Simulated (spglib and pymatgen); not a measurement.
## F₂ in C2/m

Space group C2/m (No. 12); a = 5.301 Å, b = 3.035 Å, c = 7.047 Å, α = γ = 90.00°, β = 107.37°

| atom | site | symmetry | x | y | z |
|---|---|---|---|---|---|
| F | 4i | m | 0.0045 | 0.5000 | 0.4009 |
| F | 4i | m | 0.0854 | 0.0000 | 0.0986 |

**Question.** Generate every atomic position in the conventional cell.

**Answer.** 8 atoms, in fractional coordinates:

```json
[
 {"atom": "F", "x": "0.0045", "y": "0.5000", "z": "0.4009"},
 {"atom": "F", "x": "0.4955", "y": "0.0000", "z": "0.5991"},
 {"atom": "F", "x": "0.5045", "y": "0.0000", "z": "0.4009"},
 {"atom": "F", "x": "0.9955", "y": "0.5000", "z": "0.5991"},
 {"atom": "F", "x": "0.0854", "y": "0.0000", "z": "0.0986"},
 {"atom": "F", "x": "0.4146", "y": "0.5000", "z": "0.9014"},
 {"atom": "F", "x": "0.5854", "y": "0.5000", "z": "0.0986"},
 {"atom": "F", "x": "0.9146", "y": "0.0000", "z": "0.9014"}
]
```

The structure is the DFT-relaxed one (GGA, GGA+U or r2SCAN) of Materials Project entry mp-561367. Analysis: spglib and pymatgen, 0.01 Å.
